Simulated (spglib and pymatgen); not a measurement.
V5Ge3B: hexagonal, a = 7.3064 Å, b = 7.3064 Å, c = 4.9100 Å, α = 90.00°, β = 90.00°, γ = 120.00°.

### Question
Give the spacings of the planes (3 1 -1) and (323) and the angle between them.

### Answer
d(3 1 -1) = 1.653 Å, d(323) = 1.086 Å, angle between normals 61.9°; both lie in the zone [5 -12 3].

### Question
Compute d for (0 -1 1) and (-1 -1 2) and their interplanar angle.

### Answer
d(0 -1 1) = 3.879 Å, d(-1 -1 2) = 2.038 Å, angle between normals 17.9°; both lie in the zone [-1 -1 -1].

### Question
Compute d for (3 1 -2) and (3 -1 1) and their interplanar angle.

### Answer
d(3 1 -2) = 1.428 Å, d(3 -1 1) = 2.150 Å, angle between normals 69.0°; both lie in the zone [-1 -9 -6].

Coordinates from mp-1106398 of the Materials Project (computed, not measured). By spglib and pymatgen, symprec 0.01 Å.
